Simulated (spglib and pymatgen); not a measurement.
**RbRuF6 structure problem**

An unreduced description of a crystal follows.

```xyz
8
Lattice="3.8421 -6.6547 0.0000 -3.8421 2.2182 2.5171 -7.6842 0.0000 0.0000" Properties=species:S:1:pos:R:3 pbc="T T T"
F    -10.7152     1.9083     2.2208
F     -5.5625     0.4468     1.9120
F     -8.1837    -2.4763     2.2208
F     -5.5624    -2.4763     2.2208
F     -3.0310    -3.9378     1.9120
F     -8.1837     0.4468     1.9120
Rb    -3.0309    -1.0148     2.0664
Ru    -3.0309    -5.4512     0.8079
```

### Question
Determine the space group and list the independent atoms.

### Answer
Trigonal, point group -3m, Pearson symbol hR8; the primitive cell holds 8 atoms. Sites, in one of the equivalent choices of origin:

Space group R-3m, hexagonal axes (No. 166); a = b = 7.684 Å, c = 7.551 Å, α = β = 90.00°, γ = 120.00°

| atom | site | symmetry | x | y | z |
|---|---|---|---|---|---|
| Rb | 3b | -3m | 0.0000 | 0.0000 | 0.5000 |
| Ru | 3a | -3m | 0.0000 | 0.0000 | 0.0000 |
| F | 18h | .m | 0.1137 | 0.2274 | 0.1462 |

The structure is the DFT-relaxed one (GGA, GGA+U or r2SCAN) of Materials Project entry mp-8014. (spglib and pymatgen; tolerance 0.01 Å.)
